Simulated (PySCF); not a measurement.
FSi, SMILES F[Si] (connectivity only; charge and spin as stated), neutral, multiplicity 2. Atoms are numbered in the order given.

```xyz
2

Si     0.0000     0.0000    -0.6338
F      0.0000     0.0000     0.9860
```
Charge 0, spin multiplicity 2.

Coordinates come from a B3LYP-D3(BJ)/def2-TZVPD optimisation.

Computed with PBE/def2-TZVPD (PySCF).

Mulliken values depend strongly on the basis, most of all with diffuse functions as here. ESP charges are fitted to the potential on shells at 1.4 to 2.0 van der Waals radii. Atomic charges (e):

```
atom  ESP fit  meta-Löwdin  Mulliken  Mulliken spin
----  -------  -----------  --------  -------------
Si1      0.12          [?]      0.18           0.99
F2      -0.12          [?]     -0.18           0.01
```

Problem. Fill in the missing entries. (An estimate is asked for; the answer gives what the named calculation found.)

Solution. 
- Si1, meta-Löwdin: 0.44
- F2, meta-Löwdin: -0.44
